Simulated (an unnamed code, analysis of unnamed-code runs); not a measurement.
## Can an added electron hop between V atoms in VP2O7 (P2_1)?

Aim: the energy barrier that a trapped electron meets when it moves from one V atom to another one nearby in VP2O7 (P2_1). The model is a cell of 80 host atoms.

Main program and level: unnamed code; plane-wave PAW DFT, PBEsol+U; relaxation of all atoms of a supercell at fixed charge in a uniform background; PAW set soft_1.

Most raw output is cut from this account.

### 1. Set-up

The cell holds 80 atoms: 8 V, 16 P and 56 O. Cell: a = 12.316 Å, b = 10.774 Å, c = 12.316 Å, α = 131.2°, β = 99.6°, γ = 107.1°. It derives from VP2O7 (space group P2_1). Nearest the centre at fractional (0.614, 0.220, 0.107): O77 at 1.68 Å, O75 at 1.74 Å, O53 at 1.95 Å, O59 at 2.01 Å, P21 at 2.13 Å, P19 at 2.16 Å, V7 at 2.41 Å, V8 at 2.41 Å.

Hubbard terms: V d 4.5 eV. They were chosen, not fitted, to curb self-interaction in the shells named, the trial site's among them. The two sites are V7 and V8. The cell's shortest repeat is 9.6 Å. The host's moments were started ferromagnetic, high spin; both sites carry the same spin direction.

### 2. The cell without the carrier

The neutral cell is relaxed first, from small random displacements, so that bond lengths and moments with the carrier can be set beside those of a relaxed cell without it.

Contents of neutral.relax/input.yaml:

```yaml
crystal:
  lattice:
    - [-6.69621876, 7.95125053, 6.60479662]
    - [2.93641329, -7.95125053, 6.65077796]
    - [6.69621876, 7.95125053, -6.60479662]
  atoms:
    - { symbol: V, position: [0.137301, 0.03015, 0.894459], spin: 1.0 }
    - { symbol: V, position: [0.137301, 0.53015, 0.394459], spin: 1.0 }
    - { symbol: V, position: [0.637301, 0.03015, 0.394459], spin: 1.0 }
    - { symbol: V, position: [0.637301, 0.53015, 0.894459], spin: 1.0 }
    - { symbol: V, position: [0.11431, 0.46985, 0.857151], spin: 1.0 }
    - { symbol: V, position: [0.11431, 0.96985, 0.357151], spin: 1.0 }
    - { symbol: V, position: [0.61431, 0.46985, 0.357151], spin: 1.0 }
    - { symbol: V, position: [0.61431, 0.96985, 0.857151], spin: 1.0 }
[... 68 atom lines left out ...]
    - { symbol: O, position: [0.491575, 0.19275, 0.148987] }
    - { symbol: O, position: [0.491575, 0.69275, 0.648987] }
    - { symbol: O, position: [0.991575, 0.19275, 0.648987] }
    - { symbol: O, position: [0.991575, 0.69275, 0.148987] }
basis:
  ecutwfc: 420
  xc_grid: 2
hamiltonian:
  xc: pbesol
  hubbard:
    sites: [{ species: V, l: d, u_eff: 4.5 }]
    projectors: ortho-atomic
  pseudopotentials: { kind: paw, paw: { folder: soft_1 }, xc_functional: pbe }
kpoints:
  mp_grid: { grid: [1, 1, 1] }
magnetization:
  spin_polarized: true
  initial_magnetization: 8
  spin_locking: { lock_magnetization: hard }
scf:
  occupations: { method: fermi_dirac, width: 0.01 }
  max_iter: 120
  lower_state_search: "off"
output:
  forces: true
relax:
  f_tol: 0.02
  max_steps: 70
  random_displacement: { amplitude: 0.04, seed: 3754 }
checkpoint:
  write: "../neutral.relax.run"
  compress: false
  write_wavefunctions: true
  write_every: 100000
```

Launch:

```
dft run input.yaml --threads 32 --pin off --max-ram 84787MiB --backend cuda --events-out ev --progress --plain --runs-dir out --max-vram 78GiB
```

Run time: 11 s. Hardware: 1 × NVIDIA GB200 with 32 threads of Arm Neoverse V2, shared host; peak memory 1.7 GiB.

The largest displacement from an ideal site is 0.019 Å.

### 3. The electron on the first site

The nearest neighbour or neighbours of the site start displaced and the site's starting moment is changed by the carrier's spin, since a carrier doesn't trap itself in the undistorted lattice.

Contents of A.relax/input.yaml:

```yaml
crystal:
  lattice:
    - [-6.69621876, 7.95125053, 6.60479662]
    - [2.93641329, -7.95125053, 6.65077796]
    - [6.69621876, 7.95125053, -6.60479662]
  atoms:
    - { symbol: V, position: [0.136707, 0.030157, 0.894335], spin: 1.0 }
    - { symbol: V, position: [0.136703, 0.530206, 0.394349], spin: 1.0 }
    - { symbol: V, position: [0.63656, 0.030071, 0.394271], spin: 1.0 }
    - { symbol: V, position: [0.636656, 0.530179, 0.894346], spin: 1.0 }
    - { symbol: V, position: [0.11352, 0.469413, 0.856654], spin: 1.0 }
    - { symbol: V, position: [0.113508, 0.969395, 0.356684], spin: 1.0 }
    - { symbol: V, position: [0.613595, 0.469476, 0.356744], spin: 2.0 }
    - { symbol: V, position: [0.613606, 0.96946, 0.856744], spin: 1.0 }
[... 68 atom lines left out ...]
    - { symbol: O, position: [0.483463, 0.173478, 0.135823] }
    - { symbol: O, position: [0.490907, 0.690874, 0.648836] }
    - { symbol: O, position: [0.990669, 0.190794, 0.648763] }
    - { symbol: O, position: [0.990715, 0.690765, 0.148826] }
total_charge: -1
basis:
  ecutwfc: 420
  xc_grid: 2
hamiltonian:
  xc: pbesol
  hubbard:
    sites: [{ species: V, l: d, u_eff: 4.5 }]
    projectors: ortho-atomic
  pseudopotentials: { kind: paw, paw: { folder: soft_1 }, xc_functional: pbe }
kpoints:
  mp_grid: { grid: [1, 1, 1] }
magnetization:
  spin_polarized: true
  initial_magnetization: 9
  spin_locking: { lock_magnetization: hard }
scf:
  occupations: { method: fermi_dirac, width: 0.01 }
  max_iter: 120
  lower_state_search: "off"
output:
  forces: true
relax:
  f_tol: 0.015
  max_steps: 70
  escape_saddle: false
checkpoint:
  write: "../A.relax.run"
  compress: false
  write_wavefunctions: true
  write_every: 100000
```

It took 22 s on 1 × NVIDIA GB200 with 32 threads; peak memory 1.7 GiB; 73 s of CPU time.

Relaxation path:

| step | energy less that of the first step (eV) | largest force component (eV/Å) |
| --- | --- | --- |
| 1 | 0.0000 | 5.3185 |
| 2 | -0.8482 | 2.3941 |
| 3 | 0.5993 | 2.9055 |
| 4 | -1.1528 | 0.1932 |
| 5 | -1.1666 | 0.1005 |
| 6 | -1.1722 | 0.0695 |
| 7 | -1.1760 | 0.0656 |
| 8 | -1.1777 | 0.0367 |
| 9 | -1.1786 | 0.0294 |
| 10 | -1.1789 | 0.0135 |
| 11 | -1.1789 | 0.0135 |

Relaxation step 3 was tried and not accepted.

The atoms that moved most (Å):

| atom | dx | dy | dz | length |
| --- | --- | --- | --- | --- |
| O59 | 0.075 | 0.022 | -0.061 | 0.099 |
| O47 | -0.082 | 0.008 | 0.037 | 0.091 |
| O70 | 0.081 | -0.008 | -0.022 | 0.085 |
| O42 | -0.008 | -0.035 | -0.071 | 0.080 |
| O36 | -0.031 | -0.025 | 0.069 | 0.080 |
| O63 | -0.001 | -0.075 | 0.017 | 0.077 |
| O54 | -0.059 | -0.040 | 0.025 | 0.075 |
| O31 | -0.059 | -0.034 | 0.023 | 0.072 |

The moves above count from the input, in which the site's nearest neighbours were already displaced; the distances below compare with the cell without the carrier.

Distances from V7 without and with the electron:

| atom | without (Å) | with (Å) |
| --- | --- | --- |
| O54 | 1.88 | 1.96 |
| O59 | 1.88 | 1.97 |
| O63 | 1.93 | 2.00 |
| O77 | 1.94 | 1.99 |
| O68 | 1.94 | 2.00 |
| O76 | 1.95 | 2.02 |

The largest changes of the moments are 0.70 μB on V7, 0.03 μB on V8 and 0.01 μB on O54. The largest part sits on the chosen site.

### 4. The electron on the second site

The same start is made on the second site, to get the end of the hop.

Contents of B.relax/input.yaml:

```yaml
crystal:
  lattice:
    - [-6.69621876, 7.95125053, 6.60479662]
    - [2.93641329, -7.95125053, 6.65077796]
    - [6.69621876, 7.95125053, -6.60479662]
  atoms:
    - { symbol: V, position: [0.136707, 0.030157, 0.894335], spin: 1.0 }
    - { symbol: V, position: [0.136703, 0.530206, 0.394349], spin: 1.0 }
[... 16 atom lines left out ...]
    - { symbol: P, position: [0.814565, 0.329091, 0.247004] }
[... 1 atom line left out ...]
    - { symbol: P, position: [0.404418, 0.049615, 0.964699] }
[... 31 atom lines left out ...]
    - { symbol: O, position: [0.473286, 0.026696, 0.873569] }
[... 5 atom lines left out ...]
    - { symbol: O, position: [0.749013, 0.422548, 0.347298] }
[... 15 atom lines left out ...]
    - { symbol: O, position: [0.756576, 0.255895, 0.088978] }
[... 1 atom line left out ...]
    - { symbol: O, position: [0.49088, 0.19074, 0.148812] }
[... 2 atom lines left out ...]
    - { symbol: O, position: [0.990715, 0.690765, 0.148826] }
total_charge: -1
basis:
  ecutwfc: 420
  xc_grid: 2
hamiltonian:
  xc: pbesol
  hubbard:
    sites: [{ species: V, l: d, u_eff: 4.5 }]
    projectors: ortho-atomic
  pseudopotentials: { kind: paw, paw: { folder: soft_1 }, xc_functional: pbe }
kpoints:
  mp_grid: { grid: [1, 1, 1] }
magnetization:
  spin_polarized: true
  initial_magnetization: 9
  spin_locking: { lock_magnetization: hard }
scf:
  occupations: { method: fermi_dirac, width: 0.01 }
  max_iter: 120
  lower_state_search: "off"
output:
  forces: true
relax:
  f_tol: 0.015
  max_steps: 70
  escape_saddle: false
checkpoint:
  write: "../B.relax.run"
  compress: false
  write_wavefunctions: true
  write_every: 100000
```

Run time: 19 s. Hardware: 1 × NVIDIA GB200 with 32 threads; peak memory 1.7 GiB.

Distances from V8 without and with the electron:

| atom | without (Å) | with (Å) |
| --- | --- | --- |
| O53 | 1.88 | 1.96 |
| O60 | 1.88 | 1.97 |
| O64 | 1.93 | 2.00 |
| O78 | 1.94 | 1.99 |
| O67 | 1.94 | 2.00 |
| O75 | 1.95 | 2.02 |

The largest changes of the moments are 0.70 μB on V8, 0.03 μB on V7 and 0.01 μB on O53. The largest part sits on the chosen site.

### 5. Points on the line between the two structures

All atoms move on the straight line between the two relaxed structures, 2.40 amu^1/2 Å long in mass-weighted terms. Each point starts from the state of the point before, once from either end, so that both localised states can be followed; the midpoint is also started with the carrier shared.

Contents of A.x0500/input.yaml:

```yaml
crystal:
  lattice:
    - [-6.69621876, 7.95125053, 6.60479662]
    - [2.93641329, -7.95125053, 6.65077796]
    - [6.69621876, 7.95125053, -6.60479662]
  atoms:
    - { symbol: V, position: [0.135177, 0.028462, 0.89406], spin: 1.0 }
    - { symbol: V, position: [0.135186, 0.528515, 0.394086], spin: 1.0 }
[... 16 atom lines left out ...]
    - { symbol: P, position: [0.813916, 0.329883, 0.248063] }
[... 1 atom line left out ...]
    - { symbol: P, position: [0.403273, 0.048677, 0.963013] }
[... 31 atom lines left out ...]
    - { symbol: O, position: [0.475319, 0.020049, 0.866739] }
[... 5 atom lines left out ...]
    - { symbol: O, position: [0.752543, 0.423412, 0.353341] }
[... 15 atom lines left out ...]
    - { symbol: O, position: [0.748051, 0.243236, 0.078471] }
[... 1 atom line left out ...]
    - { symbol: O, position: [0.488993, 0.187382, 0.146063] }
[... 2 atom lines left out ...]
    - { symbol: O, position: [0.991749, 0.691706, 0.149878] }
total_charge: -1
basis:
  ecutwfc: 420
  xc_grid: 2
hamiltonian:
  xc: pbesol
  hubbard:
    sites: [{ species: V, l: d, u_eff: 4.5 }]
    projectors: ortho-atomic
  pseudopotentials: { kind: paw, paw: { folder: soft_1 }, xc_functional: pbe }
kpoints:
  mp_grid: { grid: [1, 1, 1] }
magnetization:
  spin_polarized: true
  initial_magnetization: 9
  spin_locking: { lock_magnetization: hard }
scf:
  occupations: { method: fermi_dirac, width: 0.01 }
  max_iter: 120
  lower_state_search: "off"
output:
  forces: true
  eigenvalues: true
  eigenstates: { localisation: true }
  write_density: true
  write_potential: true
  volumetric_format: npy
checkpoint:
  read: "../A.x0375.run"
  write: "../A.x0500.run"
  compress: false
  write_wavefunctions: true
  write_every: 100000
```

Wall time 3.3 s (1 × NVIDIA GB200 with 32 threads); peak memory 1.5 GiB.

From eigenstates.tsv, first k-point; energies on the run's zero. The participation number counts the atoms that a state is spread over, of 80; bands count from 0.

| spin | band | energy (eV) | occupation | participation | largest share on | share |
| --- | --- | --- | --- | --- | --- | --- |
| down | 250 | 2.995 | 1.00 | 18.8 | O73 | 0.10 |
| down | 251 | 3.017 | 1.00 | 14.1 | O63 | 0.14 |
| down | 252 | 3.027 | 1.00 | 15.7 | O33 | 0.11 |
| down | 253 | 3.135 | 1.00 | 13.5 | O78 | 0.10 |
| down | 254 | 3.149 | 1.00 | 16.9 | O36 | 0.10 |
| down | 255 | 3.313 | 1.00 | 12.6 | O76 | 0.13 |
| down | 256 | 5.995 | 0.00 | 3.3 | V6 | 0.39 |
| down | 257 | 6.089 | 0.00 | 4.2 | V6 | 0.34 |
| down | 258 | 6.125 | 0.00 | 7.7 | V1 | 0.19 |
| down | 259 | 6.141 | 0.00 | 6.5 | V1 | 0.20 |
| down | 260 | 6.175 | 0.00 | 6.5 | V3 | 0.22 |
| up | 259 | 3.226 | 1.00 | 17.1 | O59 | 0.08 |
| up | 260 | 3.247 | 1.00 | 19.7 | V3 | 0.09 |
| up | 261 | 3.413 | 1.00 | 20.6 | O75 | 0.09 |
| up | 262 | 3.489 | 1.00 | 9.0 | V8 | 0.22 |
| up | 263 | 3.677 | 1.00 | 9.7 | V7 | 0.21 |
| up | 264 | 4.223 | 1.00 | 4.4 | V7 | 0.34 |
| up | 265 | 4.732 | 0.00 | 6.4 | V8 | 0.27 |
| up | 266 | 5.136 | 0.00 | 3.5 | V6 | 0.38 |
| up | 267 | 5.260 | 0.00 | 4.4 | V6 | 0.34 |
| up | 268 | 5.277 | 0.00 | 7.9 | V1 | 0.19 |
| up | 269 | 5.291 | 0.00 | 6.9 | V2 | 0.20 |

Under PBEsol+U (4.5 eV) at the zone centre alone, the highest filled state is spin up, spread over 4 of 80 atoms, and the lowest empty one, 0.51 eV above it, is spin up, spread over 6 of 80 atoms.

Free energies from the first end:

| started from | fraction | energy (eV) | moment change on V7 (μB) | on V8 (μB) |
| --- | --- | --- | --- | --- |
| first site | 0 | 0.000 | 0.70 | 0.03 |
| first site | 0.125 | 0.014 | 0.69 | 0.05 |
| first site | 0.25 | 0.054 | 0.67 | 0.08 |
| first site | 0.375 | 0.115 | 0.63 | 0.17 |
| first site | 0.5 | 0.151 | 0.45 | 0.45 |
| first site | 0.625 | 0.117 | 0.18 | 0.63 |
| second site | 0.875 | 0.014 | 0.05 | 0.69 |
| second site | 0.75 | 0.055 | 0.08 | 0.67 |
| second site | 0.625 | 0.117 | 0.18 | 0.63 |
| second site | 0.5 | 0.151 | 0.45 | 0.45 |
| second site | 0.375 | 0.115 | 0.63 | 0.17 |
| shared | 0.5 | 0.151 | 0.45 | 0.45 |
| second site | 1 | 0.000 | 0.03 | 0.70 |

### 6. Results

```json
{
  "distance of the two sites without the carrier": "4.82 Å"
}
```

What this shows: The highest point of the line lies 0.15 eV above the first end, but there the electron is shared along a chain of sites and their images, so this is no barrier of a single pair, which may be higher, and the image-charge term need not cancel. The second site lies about half a repeat away: the first meets it and its image at 4.82 and 4.82 Å, so the cell models a chain, and nothing is concluded on the coupling of a single pair. No run compares the localised electron with one spread in the band, so its binding is unknown. The magnetic order was assumed and need not be the ground state. The total moment is locked, so a carrier of the other spin direction was not tried. The program's search for lower electronic states was switched off in all runs, so that each state is followed; none is shown to be the lowest at its structure. No image-charge correction is applied; it nearly cancels along the line while the charge stays localised. Limits: sampling at the zone centre alone can move energies of charged and open-shell states by tenths of an eV or more in cells of this size; gap and trapping depend on the U chosen (V d 4.5 eV).

[Logs are printed without paths, hosts, clocks, repeated set-up lines and the standing remarks that a program may print on its own settings, such as how far it seeks lower states.]

[Hosts, paths, dates, database ids (printed as entryN), source tags and the programs' standing remarks are cut or masked in the printed files.]
